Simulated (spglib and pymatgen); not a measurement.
An unreduced description of a crystal follows.

```
CELL_PARAMETERS angstrom
      1.81500    -9.38618   -14.72271
      3.06334   -11.20999    -7.17705
     -5.47770     5.42741    -1.98255
ATOMIC_POSITIONS crystal
  Ag 0.30571 0.30439 0.47360
  Ag 0.30571 0.56949 0.23870
  Cr 0.80571 0.93694 0.35615
  Cr 0.80571 0.43694 0.35615
  Se 0.82207 0.68246 0.10985
  Se 0.82207 0.64234 0.56973
  Se 0.30571 0.18383 0.06711
  Se 0.30571 0.69005 0.64519
  Se 0.78935 0.19142 0.60245
  Se 0.30571 0.18383 0.63897
  Se 0.30571 0.69005 0.07333
  Se 0.78935 0.23154 0.14257
  Sn 0.30571 0.93694 0.35615
  Sn 0.30571 0.93694 0.85615
```

Question: Determine the space group and list the independent atoms.

Answer: Orthorhombic, point group mmm, Pearson symbol oI28; the primitive cell holds 14 atoms. Sites, in one of the equivalent choices of origin:

Space group Imma (No. 74); a = 7.7928 Å, b = 7.9619 Å, c = 11.0980 Å, α = 90.00°, β = 90.00°, γ = 90.00°

```json
[
 {"atom": "Cr", "site": "4c", "symmetry": ".2/m.", "x": "0.2500", "y": "0.2500", "z": "0.2500"},
 {"atom": "Ag", "site": "4e", "symmetry": "mm2", "x": "0.0000", "y": "0.2500", "z": "0.6325"},
 {"atom": "Sn", "site": "4a", "symmetry": "2/m..", "x": "0.0000", "y": "0.0000", "z": "0.0000"},
 {"atom": "Se", "site": "8i", "symmetry": ".m.", "x": "0.2418", "y": "0.2500", "z": "0.0201"},
 {"atom": "Se", "site": "8h", "symmetry": "m..", "x": "0.0000", "y": "0.0359", "z": "0.2469"}
]
```

Coordinates from mp-1226303 of the Materials Project (computed, not measured). Worked out with spglib and pymatgen to 0.01 Å.
